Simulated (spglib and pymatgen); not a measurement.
Input:

```yaml
crystal:
  lattice:
    - [5.82829, 0.00000, 0.00000]
    - [0.00000, 11.27657, 0.00000]
    - [0.00000, 0.00000, 3.32249]
  atoms:
    - { symbol: Lu, position: [0.62773, 0.34962, 0.00000] }
    - { symbol: Lu, position: [0.37227, 0.65038, 0.00000] }
    - { symbol: Lu, position: [0.12773, 0.15038, 0.00000] }
    - { symbol: Lu, position: [0.87227, 0.84962, 0.00000] }
    - { symbol: Fe, position: [0.63545, 0.08897, 0.00000] }
    - { symbol: Fe, position: [0.36455, 0.91103, 0.00000] }
    - { symbol: Fe, position: [0.13545, 0.41103, 0.00000] }
    - { symbol: Fe, position: [0.86455, 0.58897, 0.00000] }
    - { symbol: B, position: [0.78536, 0.18463, 0.50000] }
    - { symbol: B, position: [0.21464, 0.81537, 0.50000] }
    - { symbol: B, position: [0.28536, 0.31537, 0.50000] }
    - { symbol: B, position: [0.71464, 0.68463, 0.50000] }
    - { symbol: B, position: [0.86304, 0.03188, 0.50000] }
    - { symbol: B, position: [0.13696, 0.96812, 0.50000] }
    - { symbol: B, position: [0.36304, 0.46812, 0.50000] }
    - { symbol: B, position: [0.63696, 0.53188, 0.50000] }
    - { symbol: B, position: [0.88750, 0.45367, 0.50000] }
    - { symbol: B, position: [0.11250, 0.54633, 0.50000] }
    - { symbol: B, position: [0.38750, 0.04633, 0.50000] }
    - { symbol: B, position: [0.61250, 0.95367, 0.50000] }
    - { symbol: B, position: [0.97657, 0.30891, 0.50000] }
    - { symbol: B, position: [0.02343, 0.69109, 0.50000] }
    - { symbol: B, position: [0.47657, 0.19109, 0.50000] }
    - { symbol: B, position: [0.52343, 0.80891, 0.50000] }
```

Task: Determine the space group and list the independent atoms.

Result: Orthorhombic, point group mmm, Pearson symbol oP24; the primitive cell holds 24 atoms. Sites, in one of the equivalent choices of origin:

Space group Pbam (No. 55); a = 5.8283 Å, b = 11.2766 Å, c = 3.3225 Å, α = β = γ = 90.00°

```tsv
atom	site	symmetry	x	y	z
Lu	4g	..m	0.1277	0.1504	0.0000
Fe	4g	..m	0.1355	0.4110	0.0000
B	4h	..m	0.2854	0.3154	0.5000
B	4h	..m	0.3630	0.4681	0.5000
B	4h	..m	0.3875	0.0463	0.5000
B	4h	..m	0.4766	0.1911	0.5000
```

Structure: Materials Project mp-1191710, relaxed with DFT. (spglib and pymatgen; tolerance 0.01 Å.)
